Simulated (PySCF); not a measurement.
Gas-phase reaction: Sn(CH₃)₄ + 2 CH₄ → SnH₄ + 2 C₃H₈

Energies from PySCF, thermal terms from the rigid-rotor harmonic-oscillator model, ideal gas at 1 bar. † marks an energy on the PBE0/def2-TZVP geometry and frequencies; other levels use their own. MP2 and CCSD(T) freeze the core. All species are closed-shell singlets. B3LYP is the form with VWN-RPA correlation. Sn: scalar-relativistic def2 core potential, no spin-orbit coupling. MP2 isn't extrapolated to the basis-set limit. CCSD(T) isn't extrapolated to the basis-set limit.

```tsv
level	ΔH°(298 K), kJ
B3LYP/def2-TZVP†	93
CCSD(T)/def2-SVP†	48
HF/def2-TZVP†	66
M06-2X/def2-TZVP†	[?]
MP2/def2-SVP†	65
PBE/def2-SVP	[?]
PBE0/def2-SVP†	52
r2SCAN/def2-TZVP†	102
LDA/def2-TZVP†	[?]
ωB97M-V/def2-TZVP†	98
ωB97X-V/def2-TZVP†	[?]
```

Q: Some entries are withheld; supply them.

A: 
- M06-2X/def2-TZVP†, ΔH°(298 K), kJ: 119
- PBE/def2-SVP, ΔH°(298 K), kJ: 54
- LDA/def2-TZVP†, ΔH°(298 K), kJ: 64
- ωB97X-V/def2-TZVP†, ΔH°(298 K), kJ: 90
